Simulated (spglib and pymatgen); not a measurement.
**LiGeSbTe₃: a form to analyse**

An unreduced description of a crystal follows.

```
CELL_PARAMETERS angstrom
      8.14815    -5.25119     6.23851
     -7.38658     1.26602    -7.63595
     -4.39944     0.57967   -10.63933
ATOMIC_POSITIONS crystal
  Ge 0.71399 0.09616 0.55053
  Li 0.38066 0.40948 0.21720
  Sb 0.04733 0.74550 0.88387
  Te 0.38066 0.91538 0.21720
  Te 0.04733 0.23993 0.88387
  Te 0.71399 0.56996 0.55053
```

What is the symmetry of this crystal? Give space group, standard cell and sites.

Trigonal, point group 3m, Pearson symbol hP6; the primitive cell holds 6 atoms. Sites, in one of the equivalent choices of origin:

Space group P3m1 (No. 156); a = b = 4.291 Å, c = 10.699 Å, α = β = 90.00°, γ = 120.00°

```tsv
atom	site	symmetry	x	y	z
Li	1b	3m.	0.3333	0.6667	0.6634
Ge	1c	3m.	0.6667	0.3333	0.3501
Sb	1a	3m.	0.0000	0.0000	0.9994
Te	1c	3m.	0.6667	0.3333	0.8239
Te	1b	3m.	0.3333	0.6667	0.1693
Te	1a	3m.	0.0000	0.0000	0.4939
```

Coordinates from mp-1222311 of the Materials Project (computed, not measured). Analysis: spglib and pymatgen, 0.01 Å.
